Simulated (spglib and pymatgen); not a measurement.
Space group I4/mcm (No. 140); a = 7.6837 Å, b = 7.6837 Å, c = 13.5521 Å, α = 90.00°, β = 90.00°, γ = 90.00°

| atom | site | symmetry | x | y | z |
|---|---|---|---|---|---|
| Ho | 4c | 4/m.. | 0.0000 | 0.0000 | 0.0000 |
| Ho | 16l | ..m | 0.3444 | 0.1556 | 0.1423 |
| Sb | 4a | 422 | 0.0000 | 0.0000 | 0.2500 |
| Pd | 8h | m.2m | 0.1367 | 0.3633 | 0.0000 |

The cell is strained by +3 % along [111]; perpendicular directions and fractional coordinates are kept.

Q: What space group results, and how do the sites split?

A: Monoclinic, point group 2/m (order 4, from 16), Pearson symbol mS32. (No energy is implied.) Sites in one of the equivalent settings:

Space group C2/m (No. 12); a = 10.995 Å, b = 10.866 Å, c = 8.698 Å, α = γ = 90.00°, β = 127.53°

```csv
atom,site,symmetry,x,y,z
Ho,4e,-1,0.2500,0.2500,0.0000
Ho,4i,m,0.2021,0.0000,0.7154
Ho,8j,1,0.1423,0.1556,0.2846
Ho,4i,m,0.4867,0.0000,0.2846
Sb,4h,2,0.5000,0.2500,0.5000
Pd,4i,m,0.1367,0.0000,0.0000
Pd,4g,2,0.0000,0.3633,0.0000
```

Structure: Materials Project mp-1212203, relaxed with DFT. By spglib and pymatgen, symprec 0.01 Å.
